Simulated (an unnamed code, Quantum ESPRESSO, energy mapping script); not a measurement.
## TlFeTe2: exchange couplings from total energies

How strongly do the moments of TlFeTe2 couple under PBE+U (4.5 eV), QE, GBRV? The plan is to run several orders and fit a Heisenberg model.

Method: PBE with U = 4.5 eV on Fe d, ortho-atomic projectors; plane waves, U on orthogonalised atomic orbitals unless named otherwise, collinear spin, no spin–orbit coupling, in Quantum ESPRESSO 7.5.

**1. The structure**

Symmetry: Cm, No. 8, monoclinic system. Conventional cell: a = 6.823 Å, b = 4.141 Å, c = 8.039 Å, α = 90.00°, β = 105.94°, γ = 90.00°. Nearest to Fe lie 6 Te at 2.74 to 2.80 Å. Nearest to Tl lie 6 Te at 3.31 to 3.33 Å. Nearest to Te lie 3 Fe at 2.76 to 2.80 Å and 3 Tl at 3.31 to 3.32 Å. Nearest to Te lie 3 Fe at 2.74 to 2.78 Å and 3 Tl at 3.32 to 3.33 Å. invented: TlCrS2 (R3m) with Te for S, Fe for Cr. Farther neighbours and most contacts between anions are not listed.

This cell was built for the study (invented: TlCrS2 (R3m) with Te for S, Fe for Cr), not taken from an experiment; the compound need not form in this structure.

The cell was relaxed beforehand in the unnamed code under PBEsol with U = 4.73 eV on Fe d, ortho-atomic projectors, from parallel moments.

The U corrects the self-interaction that lets semilocal functionals spread d and f electrons too far. Its value here is typed, not computed. These runs use Quantum ESPRESSO.

**2. A first run with parallel moments**

One run in the crystal's own cell, under PBE with U = 3.6 eV on Fe d, ortho-atomic projectors, Quantum ESPRESSO with GBRV potentials, shows which elements keep a moment. Transition or f elements with 0.3 μB or more enter the spin model; moments induced on other atoms do not.

Input file pw.in:

```
&control
  calculation = 'scf'
  prefix = 'pw'
  outdir = './tmp/'
  pseudo_dir = './pseudo/'
  verbosity = 'low'
/
&system
  ibrav = 0
  nat = 4
  ntyp = 3
  ecutwfc = 45
  ecutrho = 360
  nbnd = 32
  occupations = 'smearing'
  smearing = 'fd'
  degauss = 0.00367493
  nspin = 2
  starting_magnetization(1) = 0.2500
/
&electrons
  conv_thr = 1.0e-08
  electron_maxstep = 120
  mixing_beta = 0.3
  mixing_mode = 'plain'
/
ATOMIC_SPECIES
  Fe 55.8450 Fe.upf
  Tl 204.3800 Tl.upf
  Te 127.6000 Te.upf
CELL_PARAMETERS angstrom
  1.94030820 1.12023747 7.72034356
  -2.04939595 1.20741985 7.73456810
  0.02095828 -2.37853887 7.73456810
ATOMIC_POSITIONS crystal
  Fe 0.99439717 0.00211186 0.00211185
  Tl 0.18025391 0.15998066 0.15998065
  Te 0.38991780 0.40260069 0.40260069
  Te 0.60213113 0.60200680 0.60200680
K_POINTS automatic
  7 7 7 0 0 0
HUBBARD {ortho-atomic}
U Fe-3d 3.6
```

Run with:

```bash
OMP_NUM_THREADS=1 mpirun -n 8 pw.x -nk 8 -in pw.in > pw.out
```

The log of the run:

```text
Program PWSCF v.7.5 starts
[...]
unit-cell volume          =     736.8692 (a.u.)^3
     number of atoms/cell      =            4
[...]
number of electrons       =        41.00
     number of Kohn-Sham states=           32
     kinetic-energy cutoff     =      45.0000  Ry
     charge density cutoff     =     360.0000  Ry
     scf convergence threshold =      1.0E-08
[...]
Exchange-correlation= SLA  PW   PBE  PBE
[...]
Hubbard projectors: ortho-atomic
     Hubbard parameters of DFT+U (Dudarev formulation) in eV:
[...]
atomic species   magnetization
[...]
2 Sym. Ops. (no inversion) found
[...]
number of k points=   100  Fermi-Dirac smearing, width (Ry)=  0.0037
[...]
Number of occupied Hubbard levels =    5.0000
     Atomic wfc used for Hubbard projectors are orthogonalized
[...]
iteration #  1     ecut=    45.00 Ry     beta= 0.30
[...]
Number of occupied Hubbard levels =    8.7222
[...]
total energy              =    -445.09092256 Ry
     estimated scf accuracy    <       8.52910168 Ry
     total magnetization       =     1.21 Bohr mag/cell
     absolute magnetization    =     1.49 Bohr mag/cell
     iteration #  2     ecut=    45.00 Ry     beta= 0.30
[...]
total energy              =    -444.84385319 Ry
     estimated scf accuracy    <      44.00227615 Ry
     total magnetization       =     0.24 Bohr mag/cell
     absolute magnetization    =     0.31 Bohr mag/cell
     iteration #  3     ecut=    45.00 Ry     beta= 0.30
[...]
total energy              =    -447.96779772 Ry
     estimated scf accuracy    <       0.60306406 Ry
     total magnetization       =     1.49 Bohr mag/cell
     absolute magnetization    =     2.33 Bohr mag/cell
[...]
total energy              =    -448.17273155 Ry
     estimated scf accuracy    <       0.00009960 Ry
     total magnetization       =     3.83 Bohr mag/cell
     absolute magnetization    =     3.89 Bohr mag/cell
     iteration # 22     ecut=    45.00 Ry     beta= 0.30
[...]
total energy              =    -448.17278640 Ry
     estimated scf accuracy    <       0.00008175 Ry
     total magnetization       =     3.84 Bohr mag/cell
     absolute magnetization    =     3.90 Bohr mag/cell
     iteration # 23     ecut=    45.00 Ry     beta= 0.30
```

Wall time 6.1 min (8 MPI ranks of Arm Neoverse V2, shared host); peak memory 3.2 GiB.

The run was stopped unfinished when the time set aside for it ran out, so what it printed is not taken as a result.

**3. Parallel start in cell A (8 atoms)**

Each cell gets its own parallel run on the same mesh, so that most of the mesh error cancels in the differences.

The potential files are GBRV's for PBE; pw.x takes the functional from them.

Input file pw.in:

```
&control
  calculation = 'scf'
  prefix = 'pw'
  outdir = './tmp/'
  pseudo_dir = './pseudo/'
  verbosity = 'low'
/
&system
  ibrav = 0
  nat = 8
  ntyp = 3
  ecutwfc = 45
  ecutrho = 360
  nbnd = 59
  occupations = 'smearing'
  smearing = 'fd'
  degauss = 0.00367493
  nspin = 2
  starting_magnetization(1) = 0.2500
/
&electrons
  conv_thr = 2.0e-08
  electron_maxstep = 120
  mixing_beta = 0.3
  mixing_mode = 'plain'
/
ATOMIC_SPECIES
  Fe 55.8450 Fe.upf
  Tl 204.3800 Tl.upf
  Te 127.6000 Te.upf
CELL_PARAMETERS angstrom
  -3.98970415 0.08718238 0.01422454
  0.15100431 -7.08473506 0.01422455
  1.94030820 1.12023747 7.72034356
ATOMIC_POSITIONS crystal
  Fe 0.50316778 0.50105593 0.99862088
  Fe 0.00316778 0.00105593 0.99862088
  Tl 0.73997098 0.57999033 0.50021522
  Tl 0.23997098 0.07999033 0.50021522
  Te 0.10390104 0.70130035 0.19511918
  Te 0.60390104 0.20130035 0.19511918
  Te 0.40301020 0.80100340 0.80614472
  Te 0.90301020 0.30100340 0.80614472
K_POINTS automatic
  6 4 3 0 0 0
HUBBARD {ortho-atomic}
U Fe-3d 4.5
```

The log of the run:

```text
Program PWSCF v.7.5 starts
[...]
unit-cell volume          =    1473.7384 (a.u.)^3
     number of atoms/cell      =            8
[...]
number of electrons       =        82.00
     number of Kohn-Sham states=           59
     kinetic-energy cutoff     =      45.0000  Ry
     charge density cutoff     =     360.0000  Ry
     scf convergence threshold =      2.0E-08
[...]
Exchange-correlation= SLA  PW   PBE  PBE
[...]
Hubbard projectors: ortho-atomic
     Hubbard parameters of DFT+U (Dudarev formulation) in eV:
[...]
atomic species   magnetization
[...]
number of k points=    38  Fermi-Dirac smearing, width (Ry)=  0.0037
[...]
Number of occupied Hubbard levels =   10.0000
     Atomic wfc used for Hubbard projectors are orthogonalized
[...]
iteration #  1     ecut=    45.00 Ry     beta= 0.30
[...]
Number of occupied Hubbard levels =   16.7600
[...]
total energy              =    -891.24677709 Ry
     estimated scf accuracy    <      14.26773247 Ry
     total magnetization       =     3.10 Bohr mag/cell
     absolute magnetization    =     3.60 Bohr mag/cell
     iteration #  2     ecut=    45.00 Ry     beta= 0.30
[...]
total energy              =    -889.50159355 Ry
     estimated scf accuracy    <      77.07821726 Ry
     total magnetization       =     1.16 Bohr mag/cell
     absolute magnetization    =     1.37 Bohr mag/cell
     iteration #  3     ecut=    45.00 Ry     beta= 0.30
[...]
total energy              =    -895.78530134 Ry
     estimated scf accuracy    <       2.59764968 Ry
     total magnetization       =     2.39 Bohr mag/cell
     absolute magnetization    =     4.35 Bohr mag/cell
[...]
total energy              =    -896.29012494 Ry
     estimated scf accuracy    <       0.00026728 Ry
     total magnetization       =     7.34 Bohr mag/cell
     absolute magnetization    =     7.55 Bohr mag/cell
     iteration # 89     ecut=    45.00 Ry     beta= 0.30
[...]
total energy              =    -896.28995838 Ry
     estimated scf accuracy    <       0.00027149 Ry
     total magnetization       =     7.34 Bohr mag/cell
     absolute magnetization    =     7.54 Bohr mag/cell
     iteration # 90     ecut=    45.00 Ry     beta= 0.30
```

It took 11 min on 8 MPI ranks; peak memory 2.5 GiB.

The run was stopped unfinished when the time set aside for it ran out, so what it printed is not taken as a result.

**4. Order 2: parallel, cell B of 8 atoms**

A new cell needs its own zero of energy.

Input file pw.in:

```
&control
  calculation = 'scf'
  prefix = 'pw'
  outdir = './tmp/'
  pseudo_dir = './pseudo/'
  verbosity = 'low'
/
&system
  ibrav = 0
  nat = 8
  ntyp = 3
  ecutwfc = 45
  ecutrho = 360
  nbnd = 59
  occupations = 'smearing'
  smearing = 'fd'
  degauss = 0.00367493
  nspin = 2
  starting_magnetization(1) = 0.2500
/
&electrons
  conv_thr = 2.0e-08
  electron_maxstep = 120
  mixing_beta = 0.3
  mixing_mode = 'plain'
/
ATOMIC_SPECIES
  Fe 55.8450 Fe.upf
  Tl 204.3800 Tl.upf
  Te 127.6000 Te.upf
CELL_PARAMETERS angstrom
  -2.07035423 3.58595872 -0.00000000
  -5.90905407 -3.41159396 0.02844909
  1.94030820 1.12023747 7.72034356
ATOMIC_POSITIONS crystal
  Fe 0.50000000 0.50211185 0.99862088
  Fe 0.00000000 0.00211185 0.99862088
  Tl 0.50000000 0.65998066 0.50021522
  Tl 0.00000000 0.15998066 0.50021522
  Te 0.50000000 0.90260069 0.19511918
  Te 0.00000000 0.40260069 0.19511918
  Te 0.50000000 0.10200680 0.80614472
  Te 0.00000000 0.60200680 0.80614472
K_POINTS automatic
  6 4 3 0 0 0
HUBBARD {ortho-atomic}
U Fe-3d 4.5
```

The log of the run:

```text
Program PWSCF v.7.5 starts
[...]
unit-cell volume          =    1473.7384 (a.u.)^3
     number of atoms/cell      =            8
[...]
number of electrons       =        82.00
     number of Kohn-Sham states=           59
     kinetic-energy cutoff     =      45.0000  Ry
     charge density cutoff     =     360.0000  Ry
     scf convergence threshold =      2.0E-08
[...]
Exchange-correlation= SLA  PW   PBE  PBE
[...]
Hubbard projectors: ortho-atomic
     Hubbard parameters of DFT+U (Dudarev formulation) in eV:
[...]
atomic species   magnetization
[...]
2 Sym. Ops. (no inversion) found
[...]
number of k points=    28  Fermi-Dirac smearing, width (Ry)=  0.0037
[...]
Number of occupied Hubbard levels =   10.0000
     Atomic wfc used for Hubbard projectors are orthogonalized
[...]
iteration #  1     ecut=    45.00 Ry     beta= 0.30
[...]
Number of occupied Hubbard levels =   16.8045
[...]
total energy              =    -891.20040803 Ry
     estimated scf accuracy    <      14.39768464 Ry
     total magnetization       =     2.92 Bohr mag/cell
     absolute magnetization    =     3.59 Bohr mag/cell
     iteration #  2     ecut=    45.00 Ry     beta= 0.30
[...]
total energy              =    -889.46781742 Ry
     estimated scf accuracy    <      77.89163683 Ry
     total magnetization       =     0.97 Bohr mag/cell
     absolute magnetization    =     1.25 Bohr mag/cell
     iteration #  3     ecut=    45.00 Ry     beta= 0.30
[...]
total energy              =    -895.77949502 Ry
     estimated scf accuracy    <       2.54297108 Ry
     total magnetization       =     2.28 Bohr mag/cell
     absolute magnetization    =     4.44 Bohr mag/cell
[...]
iteration # 98     ecut=    45.00 Ry     beta= 0.30
[...]
iteration # 99     ecut=    45.00 Ry     beta= 0.30
[...]
iteration #100     ecut=    45.00 Ry     beta= 0.30
[...]
iteration #101     ecut=    45.00 Ry     beta= 0.30
[...]
iteration #102     ecut=    45.00 Ry     beta= 0.30
[...]
total energy              =    -896.28734100 Ry
     estimated scf accuracy    <       0.00017853 Ry
     total magnetization       =     6.91 Bohr mag/cell
     absolute magnetization    =     7.34 Bohr mag/cell
     iteration #116     ecut=    45.00 Ry     beta= 0.30
[...]
total energy              =    -896.28748823 Ry
     estimated scf accuracy    <       0.00023954 Ry
     total magnetization       =     6.88 Bohr mag/cell
     absolute magnetization    =     7.32 Bohr mag/cell
     iteration #117     ecut=    45.00 Ry     beta= 0.30
```

Run time: 11 min. Hardware: 8 MPI ranks; peak memory 2.5 GiB.

The run was stopped unfinished when the time set aside for it ran out, so what it printed is not taken as a result.

**5. Run 3 (parallel; cell C, 12 atoms)**

The parallel order again, as the reference for this cell.

Input file pw.in:

```
&control
  calculation = 'scf'
  prefix = 'pw'
  outdir = './tmp/'
  pseudo_dir = './pseudo/'
  verbosity = 'low'
/
&system
  ibrav = 0
  nat = 12
  ntyp = 3
  ecutwfc = 45
  ecutrho = 360
  nbnd = 86
  occupations = 'smearing'
  smearing = 'fd'
  degauss = 0.00367493
  nspin = 2
  starting_magnetization(1) = 0.2500
/
&electrons
  conv_thr = 3.0e-08
  electron_maxstep = 120
  mixing_beta = 0.3
  mixing_mode = 'plain'
/
ATOMIC_SPECIES
  Fe 55.8450 Fe.upf
  Tl 204.3800 Tl.upf
  Te 127.6000 Te.upf
CELL_PARAMETERS angstrom
  2.07035423 -3.58595872 0.00000000
  -1.94030820 -1.12023747 -7.72034356
  7.82840399 6.91037030 -0.04267364
ATOMIC_POSITIONS crystal
  Fe 0.99929605 0.00137912 0.99859210
  Fe 0.66596272 0.00137912 0.33192543
  Fe 0.33262938 0.00137912 0.66525876
  Tl 0.94667311 0.49978478 0.89334623
  Tl 0.61333978 0.49978478 0.22667956
  Tl 0.28000645 0.49978478 0.56001290
  Te 0.86579977 0.80488082 0.73159954
  Te 0.53246644 0.80488082 0.06493287
  Te 0.19913310 0.80488082 0.39826621
  Te 0.79933107 0.19385528 0.59866213
  Te 0.46599773 0.19385528 0.93199547
  Te 0.13266440 0.19385528 0.26532880
K_POINTS automatic
  6 3 6 0 0 0
HUBBARD {ortho-atomic}
U Fe-3d 4.5
```

The log of the run:

```text
Program PWSCF v.7.5 starts
[...]
unit-cell volume          =    2210.6076 (a.u.)^3
     number of atoms/cell      =           12
[...]
number of electrons       =       123.00
     number of Kohn-Sham states=           86
     kinetic-energy cutoff     =      45.0000  Ry
     charge density cutoff     =     360.0000  Ry
     scf convergence threshold =      3.0E-08
[...]
Exchange-correlation= SLA  PW   PBE  PBE
[...]
total energy              =   -1344.46852360 Ry
     estimated scf accuracy    <       0.00076161 Ry
     total magnetization       =    10.20 Bohr mag/cell
     absolute magnetization    =    11.29 Bohr mag/cell
     iteration # 37     ecut=    45.00 Ry     beta= 0.30
[...]
total energy              =   -1344.46869401 Ry
     estimated scf accuracy    <       0.00073675 Ry
     total magnetization       =    10.20 Bohr mag/cell
     absolute magnetization    =    11.29 Bohr mag/cell
     iteration # 38     ecut=    45.00 Ry     beta= 0.30
```

Run time: 11 min. Hardware: 8 MPI ranks; peak memory 3.9 GiB.

The run was stopped unfinished when the time set aside for it ran out, so what it printed is not taken as a result.

**6. Run 4 (parallel; cell D, 12 atoms)**

The parallel order again, as the reference for this cell.

Input file pw.in:

```
&control
  calculation = 'scf'
  prefix = 'pw'
  outdir = './tmp/'
  pseudo_dir = './pseudo/'
  verbosity = 'low'
/
&system
  ibrav = 0
  nat = 12
  ntyp = 3
  ecutwfc = 45
  ecutrho = 360
  nbnd = 86
  occupations = 'smearing'
  smearing = 'fd'
  degauss = 0.00367493
  nspin = 2
  starting_magnetization(1) = 0.2500
/
&electrons
  conv_thr = 3.0e-08
  electron_maxstep = 120
  mixing_beta = 0.3
  mixing_mode = 'plain'
/
ATOMIC_SPECIES
  Fe 55.8450 Fe.upf
  Tl 204.3800 Tl.upf
  Te 127.6000 Te.upf
CELL_PARAMETERS angstrom
  -3.98970415 0.08718238 0.01422454
  -1.94030820 -1.12023747 -7.72034356
  -1.76834561 -10.58351140 0.02844909
ATOMIC_POSITIONS crystal
  Fe 0.66948247 0.00137912 0.66737062
  Fe 0.33614914 0.00137912 0.33403729
  Fe 0.00281581 0.00137912 0.00070395
  Tl 0.87997421 0.49978478 0.71999355
  Tl 0.54664087 0.49978478 0.38666022
  Tl 0.21330754 0.49978478 0.05332688
  Te 0.20346759 0.80488082 0.80086690
  Te 0.87013426 0.80488082 0.46753356
  Te 0.53680092 0.80488082 0.13420023
  Te 0.46934240 0.19385528 0.86733560
  Te 0.13600907 0.19385528 0.53400227
  Te 0.80267573 0.19385528 0.20066893
K_POINTS automatic
  6 3 3 0 0 0
HUBBARD {ortho-atomic}
U Fe-3d 4.5
```

The log of the run:

```text
Program PWSCF v.7.5 starts
[...]
unit-cell volume          =    2210.6076 (a.u.)^3
     number of atoms/cell      =           12
[...]
number of electrons       =       123.00
     number of Kohn-Sham states=           86
     kinetic-energy cutoff     =      45.0000  Ry
     charge density cutoff     =     360.0000  Ry
     scf convergence threshold =      3.0E-08
[...]
Exchange-correlation= SLA  PW   PBE  PBE
[...]
total energy              =   -1344.42219827 Ry
     estimated scf accuracy    <       0.00901739 Ry
     total magnetization       =    10.05 Bohr mag/cell
     absolute magnetization    =    11.12 Bohr mag/cell
     iteration # 48     ecut=    45.00 Ry     beta= 0.30
[...]
total energy              =   -1344.42231923 Ry
     estimated scf accuracy    <       0.00738254 Ry
     total magnetization       =    10.10 Bohr mag/cell
     absolute magnetization    =    11.18 Bohr mag/cell
     iteration # 49     ecut=    45.00 Ry     beta= 0.30
```

Run time: 11 min. Hardware: 8 MPI ranks; peak memory 3.5 GiB.

The run was stopped unfinished when the time set aside for it ran out, so what it printed is not taken as a result.

**7. Mapping onto a Heisenberg model**

Each energy difference is a sum of couplings weighted by the pairs that the order reverses. A few near shells are fitted to the differences by least squares. Energies are those extrapolated to zero occupation width, not the free energies F.

No pair of orders in one cell converged with its signs kept, so no coupling can be fitted.

**8. Results**

```json
{"couplings": "not obtained"}
```

In words: The runs did not converge or finish, so there are no energies to compare.

[Logs and program files are shortened in this print: banners, set-up blocks, solver, clock and traceback lines can be left out without a mark of their own.]

[Logs are printed without paths, hosts, clocks, repeated set-up lines and the standing remarks that a program may print on its own settings, such as how far it seeks lower states.]

[Hosts, paths, dates, database ids (printed as entryN), source tags and the programs' standing remarks are cut or masked in the printed files.]

[Where a cell is said to come from a database of computed structures, the database is the Materials Project.]
